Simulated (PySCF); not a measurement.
Ge2H5, SMILES [GeH2][GeH3] (connectivity only; charge and spin as stated), charge +1, multiplicity 1.

The structure is a stationary point at B3LYP-D3(BJ)/def2-TZVP. The multiplicity is an assumed one; other spin states were not compared. The isomer is the one that the SMILES or the coordinates give; other isomers of the formula were not compared.

Method: TDA-PBE0/def2-SVPD run with PySCF.

Vertical excitations. Isolated molecule, no solvent. State labels are in the subgroup Cs.

```tsv
state	symmetry	energy (eV)	λ (nm)	f	main pairs
S1	A'	3.69	336	0.006	HOMO→LUMO 98 %
S2	A"	4.62	269	0.001	HOMO−1→LUMO 92 %
S3	A'	5.11	243	0.041	HOMO−2→LUMO 96 %
S4	A"	5.29	234	0.001	HOMO−3→LUMO 92 %
S5	A"	7.88	157	0.027	HOMO−1→LUMO+1 94 %
S6	A'	7.89	157	0.372	HOMO→LUMO+1 49 %, HOMO−2→LUMO+1 41 %
S7	A'	8.01	155	0.344	HOMO−2→LUMO+1 57 %, HOMO→LUMO+1 32 %
S8	A"	8.35	149	0.014	HOMO→LUMO+2 85 %
S9	A'	8.64	143	0.020	HOMO→LUMO+3 98 %
S10	A"	9.04	137	0.001	HOMO−2→LUMO+2 79 %, HOMO−1→LUMO+3 13 %
T1	A'	2.90	427	0	HOMO→LUMO 99 %
T2	A"	4.23	293	0	HOMO−1→LUMO 59 %, HOMO−3→LUMO 40 %
T3	A'	4.60	269	0	HOMO−2→LUMO 99 %
T4	A"	4.91	252	0	HOMO−3→LUMO 59 %, HOMO−1→LUMO 40 %
```
Triplets are in the Tamm–Dancoff approximation.
